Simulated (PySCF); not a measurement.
Gas-phase reaction: H₂SiO + 3 CH₂CO (ketene) + 2 CH₃SiH₂ → 3 SiH₂ + 4 CH₃CO (acetyl)

Computed with PySCF and rigid-rotor harmonic-oscillator thermochemistry at 1 bar. † marks an energy on the PBE0/def2-TZVP geometry and frequencies; other levels use their own. MP2 freezes the core. 6-31G* has spherical d functions here. Open shells (unrestricted): CH₃SiH₂ (multiplicity 2), CH₃CO (acetyl) (multiplicity 2); the rest are closed-shell singlets. B3LYP is the form with VWN-RPA correlation. H₂SiO, CH₃SiH₂: computed as isolated molecules; such fragments, hydroxides, amides, oligomers or adducts are transient or little studied in the gas. MP2 isn't extrapolated to the basis-set limit.

| level | ΔH°(298 K), kJ |
|---|---|
| B3LYP/6-31G* | 649 |
| B3LYP/def2-TZVP† | ? |
| HF/def2-TZVP† | 586 |
| MP2/def2-SVP† | 725 |
| PBE/def2-SVP | ? |
| PBE0/def2-TZVP | 738 |
| r2SCAN/def2-TZVP† | 791 |
| ωB97M-V/def2-TZVP† | ? |
| ωB97X-V/def2-TZVP† | ? |

Task: Fill in the missing entries.

Result: 
- B3LYP/def2-TZVP†, ΔH°(298 K), kJ: 706
- PBE/def2-SVP, ΔH°(298 K), kJ: 711
- ωB97M-V/def2-TZVP†, ΔH°(298 K), kJ: 709
- ωB97X-V/def2-TZVP†, ΔH°(298 K), kJ: 710
